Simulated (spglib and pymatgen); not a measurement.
Space group Cmcm (No. 63); a = 4.7449 Å, b = 17.3581 Å, c = 4.6185 Å, α = 90.00°, β = 90.00°, γ = 90.00°

```json
[
 {"atom": "Ba", "site": "4c", "symmetry": "m2m", "x": "0.0000", "y": "0.3945", "z": "0.2500"},
 {"atom": "As", "site": "4c", "symmetry": "m2m", "x": "0.0000", "y": "0.0386", "z": "0.2500"},
 {"atom": "As", "site": "4c", "symmetry": "m2m", "x": "0.0000", "y": "0.2495", "z": "0.7500"},
 {"atom": "Pd", "site": "4c", "symmetry": "m2m", "x": "0.0000", "y": "0.1881", "z": "0.2500"}
]
```

**Question.** Generate every atomic position in the conventional cell.

**Answer.** 16 atoms, in fractional coordinates:

| atom | x | y | z |
|---|---|---|---|
| Ba | 0.0000 | 0.3945 | 0.2500 |
| Ba | 0.0000 | 0.6055 | 0.7500 |
| Ba | 0.5000 | 0.1055 | 0.7500 |
| Ba | 0.5000 | 0.8945 | 0.2500 |
| As | 0.0000 | 0.0386 | 0.2500 |
| As | 0.0000 | 0.9614 | 0.7500 |
| As | 0.5000 | 0.4614 | 0.7500 |
| As | 0.5000 | 0.5386 | 0.2500 |
| As | 0.0000 | 0.2495 | 0.7500 |
| As | 0.0000 | 0.7505 | 0.2500 |
| As | 0.5000 | 0.2505 | 0.2500 |
| As | 0.5000 | 0.7495 | 0.7500 |
| Pd | 0.0000 | 0.1881 | 0.2500 |
| Pd | 0.0000 | 0.8119 | 0.7500 |
| Pd | 0.5000 | 0.3119 | 0.7500 |
| Pd | 0.5000 | 0.6881 | 0.2500 |

The structure is the DFT-relaxed one (GGA, GGA+U or r2SCAN) of Materials Project entry mp-9767. By spglib and pymatgen, symprec 0.01 Å.
